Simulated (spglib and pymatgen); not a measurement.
CaGdAlO4: tetragonal, a = 3.6950 Å, b = 3.6950 Å, c = 11.9670 Å, α = 90.00°, β = 90.00°, γ = 90.00°.

**Question.** Compute d for (3 -1 -1) and (233) and their interplanar angle.

**Answer.** d(3 -1 -1) = 1.163 Å, d(233) = 0.993 Å, angle between normals 76.7°; both lie in the zone [0 -1 1].

**Question.** Give the spacings of the planes (332) and (-2 1 3) and the angle between them.

**Answer.** d(332) = 0.862 Å, d(-2 1 3) = 1.527 Å, angle between normals 103.5°; both lie in the zone [7 -13 9].

**Question.** Give the spacings of the planes (-1 1 0) and (2 1 -2) and the angle between them.

**Answer.** d(-1 1 0) = 2.613 Å, d(2 1 -2) = 1.593 Å, angle between normals 107.7°; both lie in the zone [-2 -2 -3].

Coordinates from mp-1227092 of the Materials Project (computed, not measured). (spglib and pymatgen; tolerance 0.01 Å.)
